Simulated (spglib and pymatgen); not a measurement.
Space group Cmc2₁ (No. 36); a = 11.548 Å, b = 7.719 Å, c = 6.484 Å, α = β = γ = 90.00°

```json
[
 {"atom": "Cs", "site": "8b", "symmetry": "1", "x": "0.3345", "y": "0.1427", "z": "0.2577"},
 {"atom": "Ce", "site": "4a", "symmetry": "m..", "x": "0.0000", "y": "0.0925", "z": "0.2368"},
 {"atom": "O", "site": "8b", "symmetry": "1", "x": "0.1208", "y": "0.0117", "z": "0.4940"},
 {"atom": "O", "site": "4a", "symmetry": "m..", "x": "0.0000", "y": "0.3533", "z": "0.1920"}
]
```

With the formal charges Cs +1, Ce +4, O -2, give the electrostatic site potentials and the Ewald energy per formula unit.

Ewald energy -145.68 eV per Cs2CeO3 (-14056 kJ/mol). Potentials: Cs (8b) -9.37 V, Ce (4a) -36.58 V, O (8b) 21.99 V, O (4a) 19.19 V (zero of potential: the cell average). This is the point-charge term alone, without repulsion, polarisation or covalency.

Coordinates from mp-768223 of the Materials Project (computed, not measured). (spglib and pymatgen; tolerance 0.01 Å.)
